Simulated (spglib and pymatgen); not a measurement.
TbMgIn in P-62m

```cif
data_In3Mg3Tb3
_chemical_formula_sum 'Tb3 Mg3 In3'
_space_group_name_H-M_alt 'P-62m'
_space_group_IT_number 189
_space_group_name_Hall 'P -6 -2'
_cell_length_a 7.51864
_cell_length_b 7.51864
_cell_length_c 4.67192
_cell_angle_alpha 90.000
_cell_angle_beta 90.000
_cell_angle_gamma 120.000
loop_
_atom_site_label
_atom_site_type_symbol
_atom_site_symmetry_multiplicity
_atom_site_Wyckoff_symbol
_atom_site_fract_x
_atom_site_fract_y
_atom_site_fract_z
_atom_site_occupancy
Tb1 Tb 3 f 0.00000 0.56746 0.00000 1
Mg1 Mg 3 g 0.75766 0.75766 0.50000 1
In1 In 2 d 0.33333 0.66667 0.50000 1
In2 In 1 a 0.00000 0.00000 0.00000 1
```

How many optical modes are there at Γ, of which symmetry, and which show in IR and Raman spectra?

Point group -6m2, 9 atoms in the primitive cell, 27 modes. Γ = 2A1' + 2A2' + 7E' + A1'' + 4A2'' + 2E''. Acoustic: E' + A2''. IR active: 6E' + 3A2''. Raman active: 2A1' + 6E' + 2E''. Silent: 2A2' + A1''. (Labels as in phonopy's character tables, standard setting.)

Can this crystal be polar, piezoelectric or chiral, and how many independent tensor components has it?


| Property | Result |
|---|---|
| Point group | -6m2 |
| Centre of inversion | no |
| Chiral (Sohncke) group | no |
| Spontaneous polarisation | forbidden |
| Dielectric tensor | 2 independent; non-zero ε11, ε22, ε33 |
| Piezoelectric tensor | 1 independent; non-zero d11, d12, d26 |
| Elastic tensor | 5 independent; non-zero C11, C12, C13, C22, C23, C33, C44, C55, C66 |

(Cartesian frame: a along x, b in the xy plane; Voigt indices.)

Structure: Materials Project mp-1205951, relaxed with DFT. Worked out with spglib and pymatgen to 0.01 Å.
